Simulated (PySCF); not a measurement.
C3H6F2, SMILES FC(CC)F.

The structure is a stationary point at B3LYP-D3(BJ)/def2-SVP. The values are those of a single conformer.

Two levels are set side by side: TDA-PBE/def2-SVPD (PySCF) and TDA-LC-ωPBE/def2-SVPD (PySCF). Vertical, same geometry. The lowest singlet is HOMO→LUMO 99 % with PBE and HOMO→LUMO 81 % with the other functional; states are paired by order. Differences are taken from unrounded values.

```json
[
 {"quantity": "lowest singlet excitation (eV)", "TDA-PBE": "7.88"},
 {"quantity": "lowest triplet excitation (TDA) (eV)", "TDA-PBE": "7.68"}
]
```

Question: These are the TDA-PBE values. What does TDA-LC-ωPBE give? (An estimate is asked for; the answer gives what the named calculation found.)

Answer: 
```tsv
quantity	TDA-LC-ωPBE	TDA-PBE minus TDA-LC-ωPBE
lowest singlet excitation (eV)	9.74	-1.85
lowest triplet excitation (TDA) (eV)	9.29	-1.61
```

A lower first singlet is the usual sign of a functional without exact exchange. Differences between two approximate levels are no errors against the true value.

Rough cost on one machine, each run with all the roots and properties that it gave: TDA-LC-ωPBE against TDA-PBE about 3 times.
